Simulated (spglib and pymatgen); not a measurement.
Space group I4/mmm (No. 139); a = b = 4.2731 Å, c = 11.2343 Å, α = β = γ = 90.00°

```
atom  site  symmetry       x       y       z
----  ----  --------  ------  ------  ------
Ce      2a     4/mmm  0.0000  0.0000  0.0000
Al      4d      -4m2  0.0000  0.5000  0.2500
Al      4e       4mm  0.0000  0.0000  0.3874
```

The cell is strained by -2 % along [100]; perpendicular directions and fractional coordinates are kept.

Problem. Which space group has the crystal after this change?

Solution. Orthorhombic, point group mmm (order 8, from 16), Pearson symbol oI10. (No energy is implied.) Sites in one of the equivalent settings:

Space group Immm (No. 71); a = 4.1876 Å, b = 4.2731 Å, c = 11.2343 Å, α = β = γ = 90.00°

| atom | site | symmetry | x | y | z |
|---|---|---|---|---|---|
| Ce | 2a | mmm | 0.0000 | 0.0000 | 0.0000 |
| Al | 4j | mm2 | 0.0000 | 0.5000 | 0.2500 |
| Al | 4i | mm2 | 0.0000 | 0.0000 | 0.3874 |

Coordinates from mp-2289 of the Materials Project (computed, not measured). By spglib and pymatgen, symprec 0.01 Å.
